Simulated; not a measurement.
```cif
data_Cr3Ge3
_chemical_formula_sum 'Cr3 Ge3'
_space_group_name_H-M_alt 'P6/mmm'
_space_group_IT_number 191
_space_group_name_Hall '-P 6 2'
_cell_length_a 5.02270
_cell_length_b 5.02270
_cell_length_c 4.17097
_cell_angle_alpha 90.000
_cell_angle_beta 90.000
_cell_angle_gamma 120.000
loop_
_atom_site_label
_atom_site_type_symbol
_atom_site_symmetry_multiplicity
_atom_site_Wyckoff_symbol
_atom_site_fract_x
_atom_site_fract_y
_atom_site_fract_z
_atom_site_occupancy
Cr1 Cr 3 f 0.00000 0.50000 0.00000 1
Ge1 Ge 1 a 0.00000 0.00000 0.00000 1
Ge2 Ge 2 d 0.33333 0.66667 0.50000 1
```

Task: What layers does a cut along (101) meet, and what is the surface unit cell?

Result: Surface mesh 5.023 Å × 6.529 Å, angle 112.6°, area 30.27 Å². The stacking repeats (up to a lateral shift) every 3.011 Å. Layers (atoms within 0.1 Å grouped), per mesh:

```json
[
 {"layer": "1", "height (Å)": "0.00", "atoms": "Cr2", "gap to next (Å)": "1.00"},
 {"layer": "2", "height (Å)": "1.00", "atoms": "Ge", "gap to next (Å)": "0.50"},
 {"layer": "3", "height (Å)": "1.51", "atoms": "Cr Ge", "gap to next (Å)": "0.50"},
 {"layer": "4", "height (Å)": "2.01", "atoms": "Ge", "gap to next (Å)": "1.00"}
]
```

Cell and atoms are relaxed ones (PBE, not spin-polarised, no dispersion term). These elements were put into this structure type; it need not be a real phase. By spglib and pymatgen, symprec 0.01 Å.
